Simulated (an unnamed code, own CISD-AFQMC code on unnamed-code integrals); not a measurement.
H2AlBCl, SMILES `[BH2][Al-][Cl]` (near-degenerate triplet) (charge -1, multiplicity 3). This triplet lies within 0.05 eV of the relaxed singlet at the level B3LYP/aug-cc-pVTZ // PBE0-D3(BJ)/def2-TZVPD (unnamed code).

Cartesian coordinates (Å):
SMILES: [BH2][Al-][Cl]
```xyz
5

B     -0.8614     0.0946    -0.2233
Al     0.8717    -0.9638     0.1159
Cl     2.7540     0.0497     0.7587
H     -1.8687    -0.4765    -0.5713
H     -0.8956     1.2961    -0.0800
```
Charge -1, spin multiplicity 3.

Frozen-core correlation energies in aug-cc-pVDZ at a geometry from PBE0-D3(BJ)/def2-TZVPD, on an HF energy of -727.31223 Ha (<S^2> = 2.01). Wave-function levels are from the unnamed code, the walk from an own CISD-AFQMC code on the unnamed code integrals (time step 0.005/Ha, trial state from CCSD amplitudes, largest double 0.04).

```tsv
level	correlation energy (mHa)
MP2	-294.4
CCSD	-332.9
CCSD(T)	-344.2
```

What correlation energy does phaseless AFQMC give, and where does it lie among these levels?

-346.0 ± 0.3 mHa (one standard error). AFQMC minus each level: MP2 -51.6 mHa, CCSD -13.1 mHa, CCSD(T) -1.8 mHa.
